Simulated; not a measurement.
# Se on Rh(100): change of the work function

Aim: the work function of Rh(100) at several coverages of Se (bridge site), and the dipole that each adsorbate carries.

Main program and level: unnamed code; plane-wave DFT, PBE-D3(BJ), built-in PAW.

Report form: the programs' logs are mostly left out.

## Step 1: Starting point

The cell holds 4 atoms: 4 Rh. Its edges and angles: a = 2.687 Å, b = 2.687 Å, c = 23.700 Å, α = 90.0°, β = 90.0°, γ = 90.0°. Vacuum lies along c.

## Step 2: The clean slab

The bare slab comes first, as the zero from which every change is counted. The two lowest layers are held at bulk places and the upper ones relax. The dipole correction removes the false field that a one-sided slab makes across the periodic vacuum, so each face gets a flat vacuum level of its own.

File input.yaml:

```yaml
crystal:
  lattice:
    - [2.6870057685, 0.0, 0.0]
    - [0.0, 2.6870057685, 0.0]
    - [0.0, 0.0, 23.7]
  atoms:
    - { symbol: Rh, position: [0.5, 0.5, 0.3797468354] }
    - { symbol: Rh, position: [0.0, 0.0, 0.4599156118] }
    - { symbol: Rh, position: [0.5, 0.5, 0.5400843882] }
    - { symbol: Rh, position: [0.0, 0.0, 0.6202531646] }
kpoints:
  mp_grid: { grid: [11, 11, 1] }
hamiltonian:
  xc: pbe
  dispersion: d3bj
scf:
  occupations: { method: fermi_dirac, width: 0.1 }
  convergence: { dr2_threshold: 1.0e-08 }
efield:
  axis: 3
  dipole_correction: true
  ramp_position: 0.97
  ramp_width: 0.06
relax:
  f_tol: 0.02
  max_steps: 60
  constraints: [{ sites: [0, 1] }]
output:
  write_potential: true
  write_density: true
  volumetric_format: npy
```

On the command line:

```bash
dft run input.yaml --threads 4 --pin off --max-ram 12288MiB --backend cpu --events-out ev --progress --plain --runs-dir out
```

The job ended after 21 s (4 threads of Arm Neoverse N1, shared host; peak memory 0.47 GiB; 83 s of CPU time).

The steps of the relaxation:

```csv
step,energy less that of the first step (eV),largest force component (eV/Å)
1,0.0000,0.3789
2,-0.0080,0.1768
3,-0.0102,0.0066
```

Forces are held to the 8 operations that the run works with; a distortion that breaks them can't arise in this run.

The atoms that moved most (Å):

```csv
atom,dx,dy,dz,length
Rh4,0.000,0.000,-0.046,0.046
Rh3,0.000,0.000,0.007,0.007
```

This step gave:

```yaml
energy_at_zero_smearing: -25611.1543 eV
work_function_upper_face: 5.078 eV
dipole_along_the_normal: -6.00e-5 e·Å
```

Running mean over 1.9 Å of the planar mean; the ramp of the sawtooth is left out. The electron's electrostatic potential energy less the Fermi level by z:

```csv
z (Å),electron's electrostatic potential energy less the Fermi level (eV)
3.0,5.08
3.5,5.08
4.0,5.08
4.5,5.08
5.0,5.07
5.5,5.06
6.0,5.03
6.5,4.89
7.0,4.39
7.5,2.21
8.0,-3.58
8.5,-9.80
9.0,-12.4
9.5,-12.9
10.0,-13.0
10.5,-13.1
11.0,-13.2
11.5,-13.2
12.0,-13.2
12.5,-13.2
13.0,-13.4
13.5,-13.7
14.0,-13.6
14.5,-12.9
15.0,-11.1
15.5,-5.74
16.0,0.796
16.5,4.02
17.0,4.80
17.5,5.00
18.0,5.06
18.5,5.07
19.0,5.08
19.5,5.08
20.0,5.08
20.5,5.08
```

The relaxation took 3 steps and lowered the energy by 0.010 eV; the largest force on the free atoms ends at 0.0066 eV/Å.

The work function of the upper face is 5.08 eV.

## Step 3: Adsorbate added, k-mesh 6×6×1, coverage 0.25 ML

System of this step: Se/Rh(100). The cell holds 17 atoms: 16 Rh and 1 Se. Cell: a = 5.374 Å, b = 5.374 Å, c = 26.055 Å, α = 90.0°, β = 90.0°, γ = 90.0°. Vacuum lies along c.

The clean slab as it ended is repeated in the plane and the adsorbate is set on one face; the cell's size fixes the coverage, and the k-mesh shrinks with it to keep the sampling density about even. Adsorbate and upper layers relax, since the dipole depends on the height.

File input.yaml:

```yaml
crystal:
  lattice:
    - [5.374011537, 0.0, 0.0]
    - [0.0, 5.374011537, 0.0]
    - [0.0, 0.0, 26.0547098075]
  atoms:
    - { symbol: Rh, position: [0.25, 0.25, 0.3454269906] }
    - { symbol: Rh, position: [0.0, 0.0, 0.4183504664] }
    - { symbol: Rh, position: [0.25, 0.25, 0.4915489187] }
    - { symbol: Rh, position: [0.0, 0.0, 0.5624351524] }
    - { symbol: Rh, position: [0.25, 0.75, 0.3454269906] }
    - { symbol: Rh, position: [0.0, 0.5, 0.4183504664] }
    - { symbol: Rh, position: [0.25, 0.75, 0.4915489187] }
    - { symbol: Rh, position: [0.0, 0.5, 0.5624351524] }
    - { symbol: Rh, position: [0.75, 0.25, 0.3454269906] }
    - { symbol: Rh, position: [0.5, 0.0, 0.4183504664] }
    - { symbol: Rh, position: [0.75, 0.25, 0.4915489187] }
    - { symbol: Rh, position: [0.5, 0.0, 0.5624351524] }
    - { symbol: Rh, position: [0.75, 0.75, 0.3454269906] }
    - { symbol: Rh, position: [0.5, 0.5, 0.4183504664] }
    - { symbol: Rh, position: [0.75, 0.75, 0.4915489187] }
    - { symbol: Rh, position: [0.5, 0.5, 0.5624351524] }
    - { symbol: Se, position: [0.25, 0.0, 0.6545730094] }
kpoints:
  mp_grid: { grid: [6, 6, 1] }
hamiltonian:
  xc: pbe
  dispersion: d3bj
scf:
  occupations: { method: fermi_dirac, width: 0.1 }
  convergence: { dr2_threshold: 1.0e-08 }
efield:
  axis: 3
  dipole_correction: true
  ramp_position: 0.97
  ramp_width: 0.06
relax:
  f_tol: 0.02
  max_steps: 60
  constraints: [{ sites: [0, 1, 4, 5, 8, 9, 12, 13] }]
output:
  bader: true
  dos: { projected: true, e_range: [-8, 4] }
  write_potential: true
  write_density: true
  volumetric_format: npy
  elf: true
```

It took 10 min on 4 threads; peak memory 3.7 GiB; 41 min of CPU time.

Step by step:

```csv
step,energy less that of the first step (eV),largest force component (eV/Å)
1,0.0000,3.3723
2,-0.7462,2.5374
3,-1.0960,0.4977
4,-1.1372,0.2256
5,-1.1520,0.0147
```

Forces are held to the 4 operations that the run works with; a distortion that breaks them can't arise in this run.

The atoms that moved most (Å):

```csv
atom,dx,dy,dz,length
Se17,0.000,0.000,-0.506,0.506
Rh12,0.045,0.000,0.026,0.052
Rh4,-0.045,0.000,0.026,0.052
Rh16,-0.001,0.000,0.019,0.019
Rh8,0.001,0.000,0.019,0.019
Rh7,0.000,-0.009,-0.016,0.018
Rh3,0.000,0.009,-0.016,0.018
Rh11,0.000,0.008,0.010,0.013
```

The relaxed structure:

```
Rh Se
1.0
     5.37401    0.00000    0.00000
     0.00000    5.37401    0.00000
     0.00000    0.00000   26.05471
Rh Se
16 1
Direct
  0.25000 0.25000 0.34543
  0.00000 0.00000 0.41835
  0.25000 0.25171 0.49095
  0.99162 0.00000 0.56345
  0.25000 0.75000 0.34543
  0.00000 0.50000 0.41835
  0.25000 0.74829 0.49095
  0.00026 0.50000 0.56316
  0.75000 0.25000 0.34543
  0.50000 0.00000 0.41835
  0.75000 0.25147 0.49195
  0.50838 0.00000 0.56345
  0.75000 0.75000 0.34543
  0.50000 0.50000 0.41835
  0.75000 0.74853 0.49195
  0.49974 0.50000 0.56316
  0.25000 0.00000 0.63514
```

Numbers from this step:

```yaml
energy_at_zero_smearing: -107916.0714 eV
work_function_upper_face: 4.977 eV
work_function_lower_face: 5.060 eV
dipole_along_the_normal: 0.01331 e·Å
step_between_the_vacuum_levels: -0.08339 eV
```

Running mean over 1.9 Å of the planar mean; the ramp of the sawtooth is left out. Electron's electrostatic potential energy less the Fermi level against z:

z (Å), electron's electrostatic potential energy less the Fermi level (eV) and a bar from the least value:
```
        4        5.1 ##############################
        5        5.1 ##############################
        6        5.0 ##############################
        7        4.4 #############################
        8       -3.6 ################
        9      -12.4 ##
       10      -13.0 #
       11      -13.2 
       12      -13.2 
       13      -13.3 
       14      -13.4 
       15      -11.7 ###
       16       -1.4 ####################
       17        2.7 ##########################
       18        4.3 #############################
       19        4.9 ##############################
       20        5.0 ##############################
       21        5.0 ##############################
       22        5.0 ##############################
       23        5.0 ##############################
```

The density of states has structure finer than the step of the table below, so its rows give means over 0.5 eV, whole bins alone (the curve runs from -8 to 1.98 eV). Peaks (eV: height): -4.09: 49.7, -3.79: 37.1, -2.80: 37.9, -2.56: 51.6, -2.32: 45.0, -1.59: 46.7, 0.57: 37.7.

Density of states against energy, zero at the Fermi level; means over each step:

energy (eV), density of states (states/eV a cell) and a bar:
```
     -7.5        0.0 
     -7.0        1.0 #
     -6.5        1.3 #
     -6.0        3.5 ###
     -5.5       19.6 ##################
     -5.0       24.3 ######################
     -4.5       23.8 ######################
     -4.0       24.5 ######################
     -3.5       20.5 ###################
     -3.0       23.2 #####################
     -2.5       32.9 ##############################
     -2.0       22.4 ####################
     -1.5       29.7 ###########################
     -1.0       25.3 #######################
     -0.5       28.1 ##########################
      0.0       28.5 ##########################
      0.5       27.3 #########################
      1.0        9.9 #########
      1.5        5.7 #####
```

Projected DOS per atom over height of the atomic layer and energy from the Fermi level. Layers: Rh4 Rh4 Rh4 Rh4 Se from below.

Values in states/eV, 22 rows by 5 columns, each cell a mean:
```
0.29 0.27 0.25 0.29 0.34
0.38 0.27 0.26 0.36 0.39
0.89 0.91 0.90 0.95 0.82
1.69 1.80 1.88 1.45 0.89
2.19 1.59 1.44 1.80 0.55
2.36 1.36 1.16 1.92 0.54
1.86 1.33 1.28 1.78 0.43
2.41 1.31 1.29 1.76 0.54
1.82 0.91 0.94 1.68 0.79
1.99 1.39 1.43 1.90 0.82
1.68 1.98 2.36 1.60 0.80
1.25 1.43 1.41 1.32 1.05
1.25 1.22 1.11 1.29 1.15
1.41 1.59 1.24 1.64 1.19
1.22 1.79 1.43 1.37 0.86
0.59 1.99 2.30 1.06 0.49
0.36 1.68 1.98 0.77 0.45
0.07 0.36 0.47 0.14 0.07
0.03 0.13 0.15 0.04 0.02
0.02 0.11 0.12 0.03 0.02
0.01 0.02 0.02 0.01 0.00
0.00 0.00 0.00 0.00 0.00
```
Columns: height of the atomic layer (Å) from 9 to 16.5; rows upwards: energy from the Fermi level (eV) from -7.96 to 1.95.

Electrostatic potential energy in the ca plane at fractional y = 0.000, with atoms of Rh and Se within 0.2 Å of it. With pseudopotentials it is smooth inside the atoms' cores, unlike the true potential.

Ten even steps from '0' (-76 eV) to '9' (8 eV), each cell a mean:
```
99999985000589999720027999999999999999999999
99999997534799999853368999999999999999999999
99999999888999999988889999999999999999999999
99999999999999999998899999999999999999999999
99999998767899999976679999999999999999999999
99999996212699999730148999999999999999999999
99999984000489999610017999999999999999999999
99999985100589999730027888999999999999999999
99999997534799999864468777789999999999999999
99999999888999999998887788779999999999999999
99999999999999999999997788779999999999999999
99999998767899999987788777789999999999999999
99999996212699999841148877899999999999999999
99999984000489999610017999999999999999999999
```
Columns run along c (16.0 Å, from fractional 0.29 to 0.91 of the cell; values clipped at the 3rd and 97th percentile), rows up along a (5.4 Å). Atoms in or near the plane, at fractional coordinates: Rh at (0.42, 0.00), Rh at (0.56, 0.99), Rh at (0.42, 0.50), Rh at (0.56, 0.51), Se at (0.64, 0.25).

Valence density in the ca plane at fractional y = 0.000, with atoms of Rh and Se within 0.2 Å of it. It is the smooth field of the valence electrons, not physical close to the nuclei.

Ten steps, logarithmic in the rise over the least value, from '0' (0 e/Å³) to '9' (29 e/Å³), each cell a mean:
```
00000124777421111367763100000000000000000000
00011112454211111245541000000000000000000000
00111111222111111122211000000000000000000000
00111111111111111112210000000000000000000000
00011112343211111134431000000000000000000000
00001114676311111257752100000000000000000000
00000125787521011368863110000000000000000000
00000124777421111367753222100000000000000000
00011112454211111235532344310000000000000000
00111111222111111112222588621000000000000000
00111111111111111111112599621000000000000000
00011112343211111123322466421000000000000000
00001113676311111256642222210000000000000000
00000125787521011368863111000000000000000000
```
Columns run along c (16.0 Å, from fractional 0.29 to 0.91 of the cell), rows up along a (5.4 Å). Atoms in or near the plane, at fractional coordinates: Rh at (0.42, 0.00), Rh at (0.56, 0.99), Rh at (0.42, 0.50), Rh at (0.56, 0.51), Se at (0.64, 0.25).

ELF in the ca plane at fractional y = 0.000, with atoms of Rh and Se within 0.2 Å of it. It is the smooth field of the valence electrons, not physical close to the nuclei.

Ten even steps from '0' (0.00) to '9' (0.87), each cell a mean:
```
12222225888522222378874233321100000000000000
12222223565322222246652211100000000000000000
22332222232233233223332210000000000000000000
22332222222333333322332210000000000000000000
12222222343222233234432210000000000000000000
12222224787422222268863222211000000000000000
12222226888622222378874345543100000000000000
12222225888522222478863578886420000000000000
12222223565322222245535888998631000000000000
22332222232233222222237744899742000000000000
22332222222333322222247623799852000000000000
12222222343222222223336866999741000000000000
12222224787422222357754788987531000000000000
11222226888622222478873467765310000000000000
```
Columns run along c (16.0 Å, from fractional 0.29 to 0.91 of the cell), rows up along a (5.4 Å). Atoms in or near the plane, at fractional coordinates: Rh at (0.42, 0.00), Rh at (0.56, 0.99), Rh at (0.42, 0.50), Rh at (0.56, 0.51), Se at (0.64, 0.25).

The relaxation took 5 steps and lowered the energy by 1.2 eV; the largest force on the free atoms ends at 0.015 eV/Å.

By hand: a sheet of dipoles makes a step −p/(ε₀A) in the electron's potential. With e/ε₀ = 180.95 V·Å, p = 0.01331 e·Å and A = 28.88 Å², that is −180.95 × (0.01331) / 28.88 = -0.083 eV, and the two vacuum levels of the run differ by -0.083 eV.

The covered face has 4.98 eV, -0.10 eV against the clean one; the bare back face has moved by -0.02 eV, a measure of how thin the slab is.

## Step 4: Adsorbate added, k-mesh 6×6×1, coverage 0.5 ML

System of this step: Se/Rh(100). The cell holds 18 atoms: 16 Rh and 2 Se. Its edges and angles: a = 5.374 Å, b = 5.374 Å, c = 26.055 Å, α = 90.0°, β = 90.0°, γ = 90.0°. Vacuum lies along c.

Another coverage, to see how the dipoles act on each other as their distance changes.

input.yaml, as its differences from that of step 3:

```diff
@@ -23,2 +23,3 @@
     - { symbol: Se, position: [0.25, 0.0, 0.6545730094] }
+    - { symbol: Se, position: [0.75, 0.5, 0.6545730094] }
 kpoints:
@@ -46,2 +47 @@
   volumetric_format: npy
-  elf: true
```

Run time: 13 min. Hardware: 4 threads; peak memory 4 GiB.

Relaxation path:

```csv
step,energy less that of the first step (eV),largest force component (eV/Å)
1,0.0000,2.8789
2,-1.3718,2.1806
3,-1.9290,0.5350
4,-1.9848,0.2284
5,-2.0103,0.0238
6,-2.0104,0.0052
```

Forces are held to the 8 operations that the run works with; a distortion that breaks them can't arise in this run.

The atoms that moved most (Å):

```csv
atom,dx,dy,dz,length
Se18,0.000,0.000,-0.478,0.478
Se17,0.000,0.000,-0.478,0.478
Rh16,-0.038,0.000,0.047,0.060
Rh12,0.038,0.000,0.047,0.060
Rh4,-0.038,0.000,0.047,0.060
Rh8,0.038,0.000,0.047,0.060
Rh7,0.000,-0.003,-0.010,0.010
Rh15,0.000,0.003,-0.010,0.010
```

The relaxed structure:

```xyz
18
Lattice="5.3740 0.0000 0.0000 0.0000 5.3740 0.0000 0.0000 0.0000 26.0547" Properties=species:S:1:pos:R:3
Rh    1.3435    1.3435    9.0000
Rh    0.0000    0.0000   10.9000
Rh    1.3435    1.3463   12.7974
Rh   -0.0378    0.0000   14.7013
Rh    1.3435    4.0305    9.0000
Rh    0.0000    2.6870   10.9000
Rh    1.3435    4.0277   12.7974
Rh    0.0378    2.6870   14.7013
Rh    4.0305    1.3435    9.0000
Rh    2.6870    0.0000   10.9000
Rh    4.0305    1.3407   12.7974
Rh    2.7248    0.0000   14.7013
Rh    4.0305    4.0305    9.0000
Rh    2.6870    2.6870   10.9000
Rh    4.0305    4.0333   12.7974
Rh    2.6492    2.6870   14.7013
Se    1.3435    0.0000   16.5765
Se    4.0305    2.6870   16.5765
```

This step gave:

```
energy at zero smearing        : -113387.0913 eV
work function, upper face      : 4.773 eV
work function, lower face      : 5.056 eV
dipole along the normal        : 0.04529 e·Å
step between the vacuum levels : -0.2838 eV
```

The density of states has structure finer than the step of the table below, so its rows give means over 0.25 eV, whole bins alone (the curve runs from -8 to 1.98 eV). Peaks (eV: height): -4.690: 38.1, -3.100: 42.3, -2.740: 46.6, -2.620: 43.7, -2.500: 55.4, 0.480: 43.7, 0.570: 37.9.

The density of states by energy, zero at the Fermi level; means over each step:

energy (eV), density of states (states/eV a cell) and a bar:
```
    -7.50        0.0 
    -7.25        0.3 
    -7.00        1.1 #
    -6.75        1.2 #
    -6.50        1.3 #
    -6.25        1.5 #
    -6.00        2.7 ##
    -5.75       12.3 ##########
    -5.50       23.4 ###################
    -5.25       24.6 ####################
    -5.00       24.4 ###################
    -4.75       29.2 #######################
    -4.50       25.2 ####################
    -4.25       26.4 #####################
    -4.00       23.1 ##################
    -3.75       22.3 ##################
    -3.50       23.5 ###################
    -3.25       22.2 ##################
    -3.00       26.2 #####################
    -2.75       34.2 ###########################
    -2.50       37.7 ##############################
    -2.25       22.7 ##################
    -2.00       20.6 ################
    -1.75       25.2 ####################
    -1.50       31.8 #########################
    -1.25       24.0 ###################
    -1.00       24.3 ###################
    -0.75       26.6 #####################
    -0.50       26.4 #####################
    -0.25       30.8 #########################
     0.00       26.2 #####################
     0.25       24.4 ###################
     0.50       34.0 ###########################
     0.75       21.3 #################
     1.00        8.9 #######
     1.25        6.1 #####
     1.50        8.7 #######
     1.75        4.6 ####
```

Projected DOS per atom over height of the atomic layer and energy from the Fermi level. Layers: Rh4 Rh4 Rh4 Rh4 Se2 from below.

Ten even steps from '0' (0.00 states/eV) to '9' (2.49 states/eV), each cell a mean:
```
01000
11122
33332
67754
86553
95461
74561
95562
73462
75562
77962
45553
55554
56464
47465
27852
16842
01200
00000
00000
00000
00000
```
Columns: height of the atomic layer (Å) from 9 to 16.6; rows upwards: energy from the Fermi level (eV) from -7.96 to 1.95.

The relaxation took 6 steps and lowered the energy by 2.0 eV; the largest force on the free atoms ends at 0.0052 eV/Å.

The covered face has 4.77 eV, -0.31 eV against the clean one; the bare back face has moved by -0.02 eV, a measure of how thin the slab is.

## Step 5: The covered slab, k-mesh 11×11×1, coverage 1 ML

System of this step: Se/Rh(100). The cell holds 5 atoms: 4 Rh and 1 Se. Its edges and angles: a = 2.687 Å, b = 2.687 Å, c = 26.055 Å, α = 90.0°, β = 90.0°, γ = 90.0°. Vacuum lies along c.

input.yaml, the sections that differ from step 4:

```yaml
crystal:
  lattice:
    - [2.6870057685, 0.0, 0.0]
    - [0.0, 2.6870057685, 0.0]
    - [0.0, 0.0, 26.0547098075]
  atoms:
    - { symbol: Rh, position: [0.5, 0.5, 0.3454269906] }
    - { symbol: Rh, position: [0.0, 0.0, 0.4183504664] }
    - { symbol: Rh, position: [0.5, 0.5, 0.4915489187] }
    - { symbol: Rh, position: [0.0, 0.0, 0.5624351524] }
    - { symbol: Se, position: [0.5, 0.0, 0.6545730094] }
kpoints:
  mp_grid: { grid: [11, 11, 1] }
relax:
  f_tol: 0.02
  max_steps: 60
  constraints: [{ sites: [0, 1] }]
output:
  bader: true
  write_potential: true
  write_density: true
  volumetric_format: npy
# hamiltonian, scf, efield: as in step 4
```

Elapsed: 90 s, on 4 threads; peak memory 0.64 GiB.

The steps of the relaxation:

```csv
step,energy less that of the first step (eV),largest force component (eV/Å)
1,0.0000,1.2024
2,-0.1962,0.3293
3,-0.2038,0.1599
4,-0.2094,0.0688
5,-0.2096,0.0035
```

Forces are held to the 4 operations that the run works with; a distortion that breaks them can't arise in this run.

The atoms that moved most (Å):

```csv
atom,dx,dy,dz,length
Se5,0.000,0.000,-0.267,0.267
Rh4,0.000,0.000,0.061,0.061
Rh3,0.000,0.000,-0.021,0.021
```

The relaxed structure:

```xyz
5
Lattice="2.6870 0.0000 0.0000 0.0000 2.6870 0.0000 0.0000 0.0000 26.0547" Properties=species:S:1:pos:R:3
Rh    1.3435    1.3435    9.0000
Rh    0.0000    0.0000   10.9000
Rh    1.3435    1.3435   12.7861
Rh    0.0000    0.0000   14.7149
Se    1.3435    0.0000   16.7878
```

Running mean over 1.9 Å of the planar mean; the ramp of the sawtooth is left out. Table of electron's electrostatic potential energy less the Fermi level by z:

```csv
z (Å),electron's electrostatic potential energy less the Fermi level (eV)
4,5.02
5,5.02
6,4.97
7,4.33
8,-3.63
9,-12.4
10,-13.0
11,-13.3
12,-13.4
13,-13.1
14,-12.8
15,-12.5
16,-6.93
17,-5.67
18,0.148
19,3.83
20,4.08
21,4.10
22,4.10
23,4.10
```

The relaxation took 5 steps and lowered the energy by 0.21 eV; the largest force on the free atoms ends at 0.0035 eV/Å.

The covered face has 4.10 eV, -0.98 eV against the clean one; the bare back face has moved by -0.05 eV, a measure of how thin the slab is.

[end of part 1 of 2]

[Logs are printed without paths, hosts, clocks, repeated set-up lines and the standing remarks that a program may print on its own settings, such as how far it seeks lower states.]

[Hosts, paths, dates, database ids (printed as entryN), source tags and the programs' standing remarks are cut or masked in the printed files.]

[Maps of the electrostatic potential energy from the program leave out the sawtooth potential of an applied field or a dipole correction, so their vacuum need not be flat; planar profiles and work functions include it.]

[The density of states shown here was stored with 400 of the rows of the run's finer table, so its peaks can read low, often by over a quarter, or be missed, and its means over a window can be off by a tenth or more.]
